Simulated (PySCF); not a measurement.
Gas-phase reaction: 2 Ga2O + O2 + 4 H ⇌ 4 GaOH

Computed with PySCF (xtb for GFN2) and rigid-rotor harmonic-oscillator thermochemistry at 1 bar. † marks an energy on the PBE0/def2-TZVP geometry and frequencies; other levels use their own. MP2 freezes the core. Open shells (unrestricted): O2 (multiplicity 3), H (multiplicity 2); the rest are closed-shell singlets. GFN2 has no spin-polarisation term. B3LYP is the form with VWN-RPA correlation. Ga: all electrons, no relativistic terms. GaOH: computed as isolated molecules; such fragments, hydroxides, amides, oligomers or adducts are transient or little studied in the gas. MP2 isn't extrapolated to the basis-set limit; its ΔH°(298 K) is -1113.8 kJ in def2-SVP and -1231.6 kJ in def2-TZVPP. The harmonic model lacks anharmonicity and excited electronic states, which grow with temperature; levels with a mode under 35 cm⁻¹ are left out. Soft modes under 120 cm⁻¹ make the harmonic entropy rough for Ga2O. Warning, point group unlike the PBE0 one: GaOH (GFN2-xTB).

```tsv
level	ΔE electronic, kJ	ΔH°(298 K), kJ	ΔS°(298 K), J/K	ΔG°(1400 K), kJ
B3LYP/def2-TZVP†	-1322	-1246	-248	-851
GFN2-xTB	-1924	-1840	-295	-1388
M06-2X/def2-TZVP†	-1332	-1256	-248	-861
MP2/def2-SVP†	-1190	-1114	-248	-719
MP2/def2-TZVPP†	-1308	-1232	-248	-837
PBE/def2-TZVP†	-1268	-1192	-248	-797
PBE0/def2-QZVP†	-1313	-1237	-248	-843
PBE0/def2-SVP†	-1241	-1164	-248	-770
PBE0/def2-TZVP	-1285	-1209	-248	-814
r2SCAN/def2-TZVP†	-1285	-1209	-248	-815
ωB97M-V/def2-TZVP†	-1331	-1255	-248	-860
```
ΔH° is lowest at GFN2-xTB and highest at MP2/def2-SVP†. No reference value is set beside these.
